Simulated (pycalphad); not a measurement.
All values are pycalphad results on the COST 507 light-alloy database (1999) (1 atm), not direct measurements. These are 1990s assessments: newer ones move some temperatures and phases. Amounts are mole fractions of atoms. Diffusion is slow at the low end, where real alloys seldom reach equilibrium.

Q: Give the equilibrium state of Cr-18.41Al (wt.%) at 825 K.

A: ALCR2, fraction 0.692, with 20.6 Al wt.%; bcc, fraction 0.308, with 13.7 Al wt.%.

Q: Give the equilibrium state of Cr-18.41Al (wt.%) at 1950 K.

A: bcc, fraction 0.651, with 15.5 Al wt.%; liquid, fraction 0.349, with 24.2 Al wt.%.

Database names, with the compositions (at.%) that they take in these runs: ALCR2: Cr 67 Al 33.
